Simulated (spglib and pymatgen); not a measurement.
Ta₃SBr₇: a form to analyse

```
CELL_PARAMETERS angstrom
      6.17175    -3.56246     0.00000
      6.17175     3.56246     0.00000
     -6.10688     0.00000     6.57326
ATOMIC_POSITIONS crystal
  Ta 0.35314 0.35314 0.38643
  Ta 0.75355 0.35355 0.38714
  Ta 0.35355 0.75355 0.38714
  S  0.35603 0.35603 0.12200
  Br 0.25816 0.25816 0.59841
  Br 0.87816 0.87816 0.17089
  Br 0.78332 0.78332 0.64714
  Br 0.87779 0.38295 0.17032
  Br 0.38295 0.87779 0.17032
  Br 0.27826 0.78270 0.64580
  Br 0.78270 0.27826 0.64580
```

Question: Give the reciprocal lattice vectors (with 2π) and the volume of the Brillouin zone.

Answer: rows in 1/Å:
```
 0.5090  -0.8819   0.4729
 0.5090   0.8819   0.4729
 0.0000   0.0000   0.9559
```

Zone volume 0.8582 Å⁻³.

Question: Reduce the Γ-centred 6×6×5 Monkhorst–Pack mesh by symmetry and time reversal: how many points are left?

Answer: 55 of 180.

The structure is the DFT-relaxed one (GGA, GGA+U or r2SCAN) of Materials Project entry mp-31015. Worked out with spglib and pymatgen to 0.01 Å.
